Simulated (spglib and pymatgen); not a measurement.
Ta₂Si₂SO₁₂ structure problem

An unreduced description of a crystal follows.

```
Ta2Si2SO12
1.0
    1.27540     8.74340    -2.40766
    4.24593    -6.29733    -4.60205
   -7.51340     9.69977    -3.24764
O S Si Ta
24 2 4 4
Direct
  0.86124   0.94396   0.40238
  0.04234   0.22186   0.35628
  0.89014   0.36106   0.18898
  0.61954   0.80186   0.62848
  0.48394   0.92746   0.47168
  0.46354   0.57126   0.98318
  0.89784   0.00216   0.69328
  0.25034   0.36106   0.13198
  0.67724   0.35476   0.91358
  0.47654   0.94486   0.27148
  0.03574   0.57566   0.84658
  0.62174   0.56126   0.32708
  0.24594   0.78886   0.70078
  0.83434   0.80166   0.91388
  0.89654   0.36766   0.00208
  0.60214   0.80926   0.85348
  0.03574   0.21546   0.54338
  0.89644   0.58036   0.48788
  0.67684   0.22316   0.41428
  0.47634   0.15966   0.77188
  0.23594   0.94706   0.21288
  0.02944   0.00256   0.06138
  0.61864   0.18656   0.14498
  0.25504   0.22176   0.62928
  0.04094   0.07686   0.37988
  0.75154   0.36626   0.16928
  0.75364   0.79756   0.66648
  0.46654   0.36126   0.95468
  0.03594   0.79186   0.88528
  0.47224   0.07896   0.44788
  0.96724   0.28956   0.77618
  0.54994   0.84286   0.04568
  0.96424   0.29256   0.27918
  0.51754   0.87526   0.57808
```

Question: What is the symmetry of this crystal? Give space group, standard cell and sites.

Answer: Monoclinic, point group m, Pearson symbol mS68; the primitive cell holds 34 atoms. Sites, in one of the equivalent choices of origin:

Space group Cc (No. 9); a = 15.384 Å, b = 8.876 Å, c = 9.252 Å, α = 90.00°, β = 124.49°, γ = 90.00°

```
atom  site  symmetry       x       y       z
----  ----  --------  ------  ------  ------
Ta      4a         1  0.1120  0.2515  0.0735
Ta      4a         1  0.3962  0.7338  0.4257
Si      4a         1  0.0043  0.0347  0.2513
Si      4a         1  0.1415  0.6093  0.2502
S       4a         1  0.3589  0.1053  0.2509
O       4a         1  0.0718  0.0739  0.9209
O       4a         1  0.4505  0.1772  0.4092
O       4a         1  0.1381  0.6395  0.4212
O       4a         1  0.4272  0.4290  0.0783
O       4a         1  0.0343  0.6785  0.0781
O       4a         1  0.3580  0.1287  0.0937
O       4a         1  0.0736  0.1427  0.2124
O       4a         1  0.1429  0.4293  0.2144
O       4a         1  0.2635  0.1771  0.2287
O       4a         1  0.4263  0.6412  0.2768
O       4a         1  0.3543  0.0571  0.7789
O       4a         1  0.2469  0.6909  0.2857
```

Structure: Materials Project mp-2715681, relaxed with DFT. (spglib and pymatgen; tolerance 0.01 Å.)
